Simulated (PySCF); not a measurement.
Gas-phase reaction: GeH4 + 2 C2H5 → Ge(CH3)4 + 2 H

Energies from PySCF, thermal terms from the rigid-rotor harmonic-oscillator model, ideal gas at 1 bar. † marks an energy on the PBE0/def2-TZVP geometry and frequencies; other levels use their own. CCSD(T) freezes the core. 6-31G* has spherical d functions here. Open shells (unrestricted): C2H5 (multiplicity 2), H (multiplicity 2); the rest are closed-shell singlets. B3LYP is the form with VWN-RPA correlation. Ge: all electrons, no relativistic terms. CCSD(T) isn't extrapolated to the basis-set limit.

| level | ΔH°(298 K), kJ |
|---|---|
| B3LYP/6-31G* | 66 |
| BLYP/def2-TZVP† | (withheld) |
| CCSD(T)/def2-SVP† | 28 |
| HF/6-31G* | 73 |
| HF/def2-TZVP† | 66 |
| PBE/def2-SVP | 17 |
| r2SCAN/def2-TZVP† | (withheld) |
| LDA/def2-TZVP† | (withheld) |
| ωB97M-V/def2-TZVP† | (withheld) |

### Question
Some entries are withheld; supply them.

### Answer

- BLYP/def2-TZVP†, ΔH°(298 K), kJ: 65
- r2SCAN/def2-TZVP†, ΔH°(298 K), kJ: 37
- LDA/def2-TZVP†, ΔH°(298 K), kJ: -19
- ωB97M-V/def2-TZVP†, ΔH°(298 K), kJ: -1
